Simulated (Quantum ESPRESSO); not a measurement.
# How volume moves the moments of ScCo

How does volume change the magnetic state of ScCo?

Method: PBE; plane waves with GBRV 1.5 PBE potentials, no spin-orbit coupling, in Quantum ESPRESSO 7.5.

**1. Starting point**

It takes space group Pm-3m (No. 221, cubic). The conventional cell has a = 3.145 Å, b = 3.145 Å, c = 3.145 Å, α = 90.00°, β = 90.00°, γ = 90.00°. Nearest to Sc lie 8 Co at 2.72 Å. Co has 8 Sc at 2.72 Å nearest. Farther neighbours are not listed.

The cell comes from the Crystallography Open Database.

**2. Volume 0.94, ferro +**

All lengths scale alike; the factor is that of the volume. Atoms keep their fractional places. Seeded atoms are those given a starting moment.

Input file pw.in:

```
&CONTROL
  calculation = 'scf'
  prefix = 'pwscf'
  outdir = './tmp'
  pseudo_dir = './pseudo'
  disk_io = 'nowf'
  tprnfor = .true.
  tstress = .true.
/
&SYSTEM
  ibrav = 0
  celldm(1) = 8
  nat = 2
  ntyp = 2
  ecutwfc = 40
  ecutrho = 280
  nbnd = 22
  occupations = 'smearing'
  smearing = 'fd'
  degauss = 0.01469973
  nspin = 2
  starting_magnetization(1) = 0
  starting_magnetization(2) = 0.1176
/
&ELECTRONS
  conv_thr = 4d-09
  electron_maxstep = 150
  mixing_beta = 0.3
/
ATOMIC_SPECIES
Sc     44.9559 sc_pbe_v1.uspp.F.UPF
Co     58.9332 co_pbe_v1.2.uspp.F.UPF
CELL_PARAMETERS alat
   0.7277331318399    0.0000000000000    0.0000000000000
   0.0000000000000    0.7277331318399    0.0000000000000
   0.0000000000000    0.0000000000000    0.7277331318399
ATOMIC_POSITIONS crystal
Sc      0.5000000000    0.5000000000    0.5000000000
Co      0.0000000000    0.0000000000    0.0000000000
K_POINTS automatic
8 8 8 0 0 0
```

The run is started by

```
$ OMP_NUM_THREADS=1 mpirun -n 2 pw.x -nk 2 -in pw.in > pw.out
```

Log:

```text
Program PWSCF v.7.5 starts

     Message from routine setup:
     using ibrav=0 with symmetry is DISCOURAGED, use correct ibrav instead

     K-points division:     npool     =       2
     Subspace diagonalization in iterative solution of the eigenvalue problem:

     bravais-lattice index     =            0
     lattice parameter (alat)  =       8.0000  a.u.
     unit-cell volume          =     197.3270 (a.u.)^3
     number of atoms/cell      =            2
     number of atomic types    =            2
     number of electrons       =        28.00
     number of Kohn-Sham states=           22
     kinetic-energy cutoff     =      40.0000  Ry
     charge density cutoff     =     280.0000  Ry
     scf convergence threshold =      4.0E-09
     mixing beta               =       0.3000
     number of iterations used =            8  plain     mixing
     Exchange-correlation= SLA  PW   PBE  PBE
                           (   1   4   3   4   0   0   0)

     celldm(1)=   8.000000  celldm(2)=   0.000000  celldm(3)=   0.000000
     celldm(4)=   0.000000  celldm(5)=   0.000000  celldm(6)=   0.000000

     crystal axes: (cart. coord. in units of alat)
               a(1) = (   0.727733   0.000000   0.000000 )
               a(2) = (   0.000000   0.727733   0.000000 )
               a(3) = (   0.000000   0.000000   0.727733 )

     reciprocal axes: (cart. coord. in units 2 pi/alat)
               b(1) = (  1.374130  0.000000  0.000000 )
               b(2) = (  0.000000  1.374130  0.000000 )
               b(3) = (  0.000000  0.000000  1.374130 )

     PseudoPot. # 1 for Sc read from file:
     sc_pbe_v1.uspp.F.UPF
     Pseudo is Ultrasoft + core correction, Zval = 11.0

     PseudoPot. # 2 for Co read from file:
     co_pbe_v1.2.uspp.F.UPF
     Pseudo is Ultrasoft + core correction, Zval = 17.0

     atomic species   valence    mass     pseudopotential
     Sc               11.00    44.95590     Sc( 1.00)
     Co               17.00    58.93320     Co( 1.00)

     Starting magnetic structure
     atomic species   magnetization
     Sc              0.000
     Co              0.118

     48 Sym. Ops., with inversion, found

   Cartesian axes

     site n.     atom                  positions (alat units)
         1        Sc     tau(   1) = (   0.3638666   0.3638666   0.3638666  )
         2        Co     tau(   2) = (   0.0000000   0.0000000   0.0000000  )

     number of k points=    35  Fermi-Dirac smearing, width (Ry)=  0.0147
                       cart. coord. in units 2pi/alat
        k(    1) = (   0.0000000   0.0000000   0.0000000), wk =   0.0019531
        k(    2) = (   0.0000000   0.0000000   0.1717663), wk =   0.0117188
        k(    3) = (   0.0000000   0.0000000   0.3435325), wk =   0.0117188
        k(    4) = (   0.0000000   0.0000000   0.5152988), wk =   0.0117188
        k(    5) = (   0.0000000   0.0000000  -0.6870650), wk =   0.0058594
        [... 30 further k-points ...]

     Dense  grid:    15515 G-vectors     FFT dimensions: (  32,  32,  32)

     Smooth grid:     6763 G-vectors     FFT dimensions: (  24,  24,  24)

     Check: negative core charge=   -0.000030
     Generating pointlists ...
     new r_m :   0.2600 (alat units)  2.0798 (a.u.) for type    1
     new r_m :   0.2600 (alat units)  2.0798 (a.u.) for type    2

     Initial potential from superposition of free atoms

     starting charge      26.9976, renormalised to      28.0000
     Starting wfcs are   26 randomized atomic wfcs

     Self-consistent Calculation

     iteration #  1     ecut=    40.00 Ry     beta= 0.30
     Davidson diagonalization with overlap
     ethr =  1.00E-02,  avg # of iterations =  2.2

     total energy              =    -387.04576350 Ry
     estimated scf accuracy    <      15.02359776 Ry

     total magnetization       =     0.51 Bohr mag/cell
     absolute magnetization    =     1.20 Bohr mag/cell

     iteration #  2     ecut=    40.00 Ry     beta= 0.30
     Davidson diagonalization with overlap
     ethr =  1.00E-02,  avg # of iterations =  3.1

     total energy              =    -392.96281823 Ry
     estimated scf accuracy    <      16.09710542 Ry

     total magnetization       =     0.03 Bohr mag/cell
     absolute magnetization    =     0.10 Bohr mag/cell

     [... further iterations left out ...]

     iteration # 28     ecut=    40.00 Ry     beta= 0.30
     Davidson diagonalization with overlap
     ethr =  1.49E-10,  avg # of iterations =  1.5

     total energy              =    -392.86601360 Ry
     estimated scf accuracy    <          4.7E-09 Ry

     total magnetization       =     0.00 Bohr mag/cell
     absolute magnetization    =     0.01 Bohr mag/cell

     iteration # 29     ecut=    40.00 Ry     beta= 0.30
     Davidson diagonalization with overlap
     ethr =  1.68E-11,  avg # of iterations =  3.7

     Magnetic moment per site  (integrated on atomic sphere of radius R)
     atom   1 (R=0.260)  charge=  9.1038  magn= -0.0001
     atom   2 (R=0.260)  charge= 16.0206  magn=  0.0005

     End of self-consistent calculation

     [... lines left out ...]
     the Fermi energy is    14.7834 ev

!    total energy              =    -392.86601390 Ry
     estimated scf accuracy    <          4.8E-10 Ry
     smearing contrib. (-TS)   =      -0.01312539 Ry
     internal energy E=F+TS    =    -392.85288850 Ry

     The total energy is F=E-TS. E is the sum of the following terms:
     one-electron contribution =    -217.54833741 Ry
     hartree contribution      =     122.15613168 Ry
     xc contribution           =     -46.12953621 Ry
     ewald contribution        =    -251.33114657 Ry

     total magnetization       =     0.00 Bohr mag/cell
     absolute magnetization    =     0.00 Bohr mag/cell

     convergence has been achieved in  29 iterations

     Forces acting on atoms (cartesian axes, Ry/au):

     atom    1 type  1   force =     0.00000000    0.00000000    0.00000000
     atom    2 type  2   force =     0.00000000    0.00000000    0.00000000

     Total force =     0.000000     Total SCF correction =     0.000000

     Computing stress (Cartesian axis) and pressure

          total   stress  (Ry/bohr**3)                   (kbar)     P=       49.49
   0.00033644   0.00000000   0.00000000           49.49        0.00        0.00
   0.00000000   0.00033644   0.00000000            0.00       49.49        0.00
   0.00000000   0.00000000   0.00033644            0.00        0.00       49.49

=------------------------------------------------------------------------------=
   JOB DONE.
=------------------------------------------------------------------------------=
```

Wall time 22 s (2 MPI ranks of Arm Neoverse V2, shared host); peak memory 0.18 GiB.

Spin moment in the atom's sphere by atom:

```csv
atom,spin moment in the atom's sphere (μB)
Sc1,-0.0001
Co2,0.0005
```

Read from the output:

```yaml
smearing_term_ts: 0.1786 eV
pressure: 4.949 GPa
magnetization: 0 μB
absolute_magnetization: 0 μB
final_state: non-magnetic
```

**3. Volume 0.94, antiferro q=(0,1/2,1/2) +-**

The wavevector q is in fractions of the reciprocal vectors of the crystal's primitive cell, as the cells of these inputs are built from it; moments change sign between cells as cos(2π q·R).

Input file pw.in:

```
&CONTROL
  calculation = 'scf'
  prefix = 'pwscf'
  outdir = './tmp'
  pseudo_dir = './pseudo'
  disk_io = 'nowf'
  tprnfor = .true.
  tstress = .true.
/
&SYSTEM
  ibrav = 0
  celldm(1) = 8
  nat = 4
  ntyp = 3
  ecutwfc = 40
  ecutrho = 280
  nbnd = 37
  occupations = 'smearing'
  smearing = 'fd'
  degauss = 0.01469973
  nspin = 2
  starting_magnetization(1) = 0
  starting_magnetization(2) = 0.1176
  starting_magnetization(3) = -0.1176
/
&ELECTRONS
  conv_thr = 8d-09
  electron_maxstep = 150
  mixing_beta = 0.3
/
ATOMIC_SPECIES
Sc     44.9559 sc_pbe_v1.uspp.F.UPF
Co1    58.9332 co_pbe_v1.2.uspp.F.UPF
Co2    58.9332 co_pbe_v1.2.uspp.F.UPF
CELL_PARAMETERS alat
   0.7277331318399    0.0000000000000    0.0000000000000
   0.0000000000000    1.4554662636798    0.0000000000000
   0.0000000000000    0.7277331318399    0.7277331318399
ATOMIC_POSITIONS crystal
Sc      0.5000000000    0.0000000000    0.5000000000
Sc      0.5000000000    0.5000000000    0.5000000000
Co1     0.0000000000    0.0000000000    0.0000000000
Co2     0.0000000000    0.5000000000    0.0000000000
K_POINTS automatic
8 4 8 0 0 0
```

Log:

```text
     [... lines left out ...]
Program PWSCF v.7.5 starts
     [... lines left out ...]
     number of atoms/cell      =            4
     [... lines left out ...]
     number of electrons       =        56.00
     number of Kohn-Sham states=           37
     kinetic-energy cutoff     =      40.0000  Ry
     charge density cutoff     =     280.0000  Ry
     scf convergence threshold =      8.0E-09
     [... lines left out ...]
     16 Sym. Ops., with inversion, found
     [... lines left out ...]
     number of k points=    45  Fermi-Dirac smearing, width (Ry)=  0.0147
     [... lines left out ...]
     iteration # 27     ecut=    40.00 Ry     beta= 0.30
     [... lines left out ...]
     Magnetic moment per site  (integrated on atomic sphere of radius R)
     atom   1 (R=0.260)  charge=  9.1034  magn= -0.0007
     atom   2 (R=0.260)  charge=  9.1034  magn= -0.0007
     atom   3 (R=0.260)  charge= 16.0199  magn=  0.0032
     atom   4 (R=0.260)  charge= 16.0199  magn=  0.0029
     [... lines left out ...]
     the Fermi energy is    14.7834 ev
!    total energy              =    -785.73202667 Ry
     estimated scf accuracy    <          4.7E-09 Ry
     smearing contrib. (-TS)   =      -0.02625097 Ry
     [... lines left out ...]
     total magnetization       =     0.00 Bohr mag/cell
     absolute magnetization    =     0.01 Bohr mag/cell
     convergence has been achieved in  27 iterations
     [... lines left out ...]
     Total force =     0.000000     Total SCF correction =     0.000000
     [... lines left out ...]
          total   stress  (Ry/bohr**3)                   (kbar)     P=       49.66
     [... lines left out ...]
```

Elapsed: 2 min, on 2 MPI ranks; peak memory 0.32 GiB.

Spin moment in the atom's sphere by atom:

```csv
atom,spin moment in the atom's sphere (μB)
Sc1,-0.0007
Sc2,-0.0007
Co3,0.0032
Co4,0.0029
```

Numbers from this step:

| Quantity | Value |
| --- | --- |
| smearing term TS | 0.3572 eV |
| pressure | 4.966 GPa |
| magnetization | 0 μB |
| absolute magnetization | 0.009 μB |
| final state | non-magnetic |

**4. Volume 0.94, no spin polarisation**

Input file pw.in:

```
&CONTROL
  calculation = 'scf'
  prefix = 'pwscf'
  outdir = './tmp'
  pseudo_dir = './pseudo'
  disk_io = 'nowf'
  tprnfor = .true.
  tstress = .true.
/
&SYSTEM
  ibrav = 0
  celldm(1) = 8
  nat = 2
  ntyp = 2
  ecutwfc = 40
  ecutrho = 280
  nbnd = 21
  occupations = 'smearing'
  smearing = 'fd'
  degauss = 0.01469973
/
&ELECTRONS
  conv_thr = 4d-09
  electron_maxstep = 150
  mixing_beta = 0.3
/
ATOMIC_SPECIES
Sc     44.9559 sc_pbe_v1.uspp.F.UPF
Co     58.9332 co_pbe_v1.2.uspp.F.UPF
CELL_PARAMETERS alat
   0.7277331318399    0.0000000000000    0.0000000000000
   0.0000000000000    0.7277331318399    0.0000000000000
   0.0000000000000    0.0000000000000    0.7277331318399
ATOMIC_POSITIONS crystal
Sc      0.5000000000    0.5000000000    0.5000000000
Co      0.0000000000    0.0000000000    0.0000000000
K_POINTS automatic
8 8 8 0 0 0
```

Log:

```text
     [... lines left out ...]
Program PWSCF v.7.5 starts
     [... lines left out ...]
     number of atoms/cell      =            2
     [... lines left out ...]
     number of electrons       =        28.00
     number of Kohn-Sham states=           21
     kinetic-energy cutoff     =      40.0000  Ry
     charge density cutoff     =     280.0000  Ry
     scf convergence threshold =      4.0E-09
     [... lines left out ...]
     48 Sym. Ops., with inversion, found
     [... lines left out ...]
     number of k points=    35  Fermi-Dirac smearing, width (Ry)=  0.0147
     [... lines left out ...]
     iteration # 26     ecut=    40.00 Ry     beta= 0.30
     [... lines left out ...]
     the Fermi energy is    14.7834 ev
!    total energy              =    -392.86601674 Ry
     estimated scf accuracy    <          1.2E-09 Ry
     smearing contrib. (-TS)   =      -0.01312551 Ry
     [... lines left out ...]
     convergence has been achieved in  26 iterations
     [... lines left out ...]
     Total force =     0.000000     Total SCF correction =     0.000000
     [... lines left out ...]
          total   stress  (Ry/bohr**3)                   (kbar)     P=       49.83
     [... lines left out ...]
```

Elapsed: 10 s, on 2 MPI ranks; peak memory 0.16 GiB.

This step gave:

| Quantity | Value |
| --- | --- |
| smearing term TS | 0.1786 eV |
| pressure | 4.983 GPa |
| final state | non-magnetic (no spin polarisation) |

**5. Volume 1.1, ferro +**

Edit pw.in of step 4 so:

```diff
@@ -16,3 +16,3 @@
   ecutrho = 280
-  nbnd = 21
+  nbnd = 22
   occupations = 'smearing'
@@ -20,2 +20,5 @@
   degauss = 0.01469973
+  nspin = 2
+  starting_magnetization(1) = 0
+  starting_magnetization(2) = 0.1176
 /
@@ -30,5 +33,5 @@
 CELL_PARAMETERS alat
-   0.7277331318399    0.0000000000000    0.0000000000000
-   0.0000000000000    0.7277331318399    0.0000000000000
-   0.0000000000000    0.0000000000000    0.7277331318399
+   0.7668794347668    0.0000000000000    0.0000000000000
+   0.0000000000000    0.7668794347668    0.0000000000000
+   0.0000000000000    0.0000000000000    0.7668794347668
 ATOMIC_POSITIONS crystal
```

Log:

```text
     [... lines left out ...]
Program PWSCF v.7.5 starts
     [... lines left out ...]
     number of atoms/cell      =            2
     [... lines left out ...]
     number of electrons       =        28.00
     number of Kohn-Sham states=           22
     kinetic-energy cutoff     =      40.0000  Ry
     charge density cutoff     =     280.0000  Ry
     scf convergence threshold =      4.0E-09
     [... lines left out ...]
     48 Sym. Ops., with inversion, found
     [... lines left out ...]
     number of k points=    35  Fermi-Dirac smearing, width (Ry)=  0.0147
     [... lines left out ...]
     iteration # 39     ecut=    40.00 Ry     beta= 0.30
     [... lines left out ...]
     Magnetic moment per site  (integrated on atomic sphere of radius R)
     atom   1 (R=0.274)  charge=  9.1672  magn= -0.1990
     atom   2 (R=0.274)  charge= 16.1328  magn=  0.8453
     [... lines left out ...]
     the Fermi energy is    12.2337 ev
!    total energy              =    -392.85845445 Ry
     estimated scf accuracy    <          3.0E-09 Ry
     smearing contrib. (-TS)   =      -0.01746674 Ry
     [... lines left out ...]
     total magnetization       =     0.44 Bohr mag/cell
     absolute magnetization    =     1.27 Bohr mag/cell
     convergence has been achieved in  39 iterations
     [... lines left out ...]
     Total force =     0.000000     Total SCF correction =     0.000000
     [... lines left out ...]
          total   stress  (Ry/bohr**3)                   (kbar)     P=      -93.91
     [... lines left out ...]
```

Wall time 30 s (2 MPI ranks); peak memory 0.2 GiB.

Numbers from this step:

- smearing term TS: 0.2376 eV
- pressure: -9.391 GPa
- magnetization: 0.445 μB
- absolute magnetization: 1.27 μB
- final state: ferrimagnetic
- largest moment: 0.8453 μB

**6. Trends**

The runs not shown differ from these in the moved quantity alone.

Ferrimagnetic means that a moment over 0.15 μB on a transition or rare-earth metal, induced ones included, opposes the net moment. States, by row:

```csv
volume,ferro +,"antiferro q=(0,1/2,1/2) +-",no spin polarisation
0.94,non-magnetic,non-magnetic,non-magnetic
0.97,non-magnetic,non-magnetic,non-magnetic
1,ferromagnetic,non-magnetic,non-magnetic
1.03,ferromagnetic,non-magnetic,non-magnetic
1.06,ferrimagnetic,non-magnetic,non-magnetic
1.1,ferrimagnetic,non-magnetic,non-magnetic
```

Largest site moment against volume:

```csv
volume (factor),ferro + (μB),"antiferro q=(0,1/2,1/2) +- (μB)"
0.9400,5.2e-4,0.00322
0.9700,0.00549,0.00407
1.0000,0.248,0.00558
1.0300,0.496,0.00465
1.0600,0.668,0.00192
1.1000,0.845,0.00383
```

Energy less that of the parallel start against volume; values in meV a seeded atom:

```csv
volume (factor),"antiferro q=(0,1/2,1/2) +-",no spin polarisation
0.9400,0.00760,-0.0387
0.9700,0.00237,-0.0390
1.0000,0.174,0.126
1.0300,2.18,2.13
1.0600,6.47,6.43
1.1000,15.5,15.4
```

The energy over the lowest by volume; values in meV an atom:

```csv
volume (factor),ferro +,"antiferro q=(0,1/2,1/2) +-",no spin polarisation
0.9400,8.98,8.99,8.96
0.9700,0.0195,0.0207,0
1.0000,1.84,1.93,1.90
1.0300,12.1,13.1,13.1
1.0600,29.0,32.3,32.3
1.1000,60.4,68.1,68.1
```

**7. Outcome**

```
moment, parallel start       : 5.2e-4 to 0.845 μB
states met from these starts : ferrimagnetic, ferromagnetic and non-magnetic
```

What this shows: The parallel start holds a moment of 0.15 μB or more only at 1, 1.03, 1.06 and 1.1. Some or all runs of the second start lost their moments or typed signs, and their energies are those of the state reached. The largest moment of the start antiferro q=(0,1/2,1/2) +- lies between 0.00192 and 0.00558 μB. Energies are free energies at an electronic temperature of 2320 K, which lowers moments and differences where the moments are itinerant.

[Logs and program files are shortened in this print: banners, set-up blocks, solver, clock and traceback lines can be left out without a mark of their own.]

[Logs are printed without paths, hosts, clocks, repeated set-up lines and the standing remarks that a program may print on its own settings, such as how far it seeks lower states.]

[Hosts, paths, dates, database ids (printed as entryN), source tags and the programs' standing remarks are cut or masked in the printed files.]

[Where a cell is said to come from a database of computed structures, the database is the Materials Project.]
